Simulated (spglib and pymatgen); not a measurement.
KCrF3 in C2/m

```cif
data_Cr4F12K4
_chemical_formula_sum 'K4 Cr4 F12'
_space_group_name_H-M_alt 'C2/m'
_space_group_IT_number 12
_space_group_name_Hall '-C 2y'
_cell_length_a 7.93722
_cell_length_b 8.58547
_cell_length_c 5.79262
_cell_angle_alpha 90.000
_cell_angle_beta 133.210
_cell_angle_gamma 90.000
loop_
_atom_site_label
_atom_site_type_symbol
_atom_site_symmetry_multiplicity
_atom_site_Wyckoff_symbol
_atom_site_fract_x
_atom_site_fract_y
_atom_site_fract_z
_atom_site_occupancy
K1 K 4 g 0.00000 0.24745 0.00000 1
Cr1 Cr 2 c 0.50000 0.50000 0.50000 1
Cr2 Cr 2 d 0.00000 0.50000 0.50000 1
F1 F 4 h 0.50000 0.23036 0.50000 1
F2 F 4 i 0.23089 0.50000 0.03815 1
F3 F 4 i 0.20857 0.00000 0.41827 1
```

### Question
Do the factor-group analysis of the Γ-point phonons.

### Answer
Point group 2/m, 10 atoms in the primitive cell, 30 modes. Γ = 6Ag + 6Bg + 6Au + 12Bu. Acoustic: Au + 2Bu. IR active: 5Au + 10Bu. Raman active: 6Ag + 6Bg. Silent: none. (Labels as in phonopy's character tables, standard setting.)

Structure: Materials Project mp-556365, relaxed with DFT. By spglib and pymatgen, symprec 0.01 Å.
